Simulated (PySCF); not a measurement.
Gas-phase reaction: 3 SiH₄ + 2 C₃H₄ (allene) = 3 vinylsilane + H₂

Computed with PySCF and rigid-rotor harmonic-oscillator thermochemistry at 1 bar. † marks an energy on the PBE0/def2-TZVP geometry and frequencies; other levels use their own. All species are closed-shell singlets.

ωB97M-V/def2-TZVP† gives ΔH°(298 K) = -180 kJ.

What do HF/def2-TZVP†, M06-2X/def2-TZVP†, PBE/def2-SVP give?

HF/def2-TZVP†: -151 kJ; M06-2X/def2-TZVP†: -181 kJ; PBE/def2-SVP: -149 kJ. For scale, ΔH°(298 K) is -180 kJ at this level, -184 kJ at ωB97X-V/def2-TZVP†, and runs from -202 to 5 kJ over the 20 levels computed.
